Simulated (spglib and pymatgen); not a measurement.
**Ce$_{2}$Si$_{2}$NiPt in Imm2**

Space group Imm2 (No. 44); a = 3.981 Å, b = 4.156 Å, c = 14.398 Å, α = 90.00°, β = 90.00°, γ = 90.00°

```csv
atom,site,symmetry,x,y,z
Ce,2b,mm2,0.5000,0.0000,0.2476
Ce,2a,mm2,0.0000,0.0000,0.0022
Si,2b,mm2,0.0000,0.5000,0.3253
Si,2a,mm2,0.0000,0.0000,0.5868
Ni,2b,mm2,0.0000,0.5000,0.1650
Pt,2a,mm2,0.0000,0.0000,0.4152
```

Problem. List all atoms of the conventional cell.

Solution. 12 atoms, in fractional coordinates:

```tsv
atom	x	y	z
Ce	0.0000	0.5000	0.7476
Ce	0.5000	0.0000	0.2476
Ce	0.0000	0.0000	0.0022
Ce	0.5000	0.5000	0.5022
Si	0.0000	0.5000	0.3253
Si	0.5000	0.0000	0.8253
Si	0.0000	0.0000	0.5868
Si	0.5000	0.5000	0.0868
Ni	0.0000	0.5000	0.1650
Ni	0.5000	0.0000	0.6650
Pt	0.0000	0.0000	0.4152
Pt	0.5000	0.5000	0.9152
```

Coordinates from mp-1226865 of the Materials Project (computed, not measured). Worked out with spglib and pymatgen to 0.01 Å.
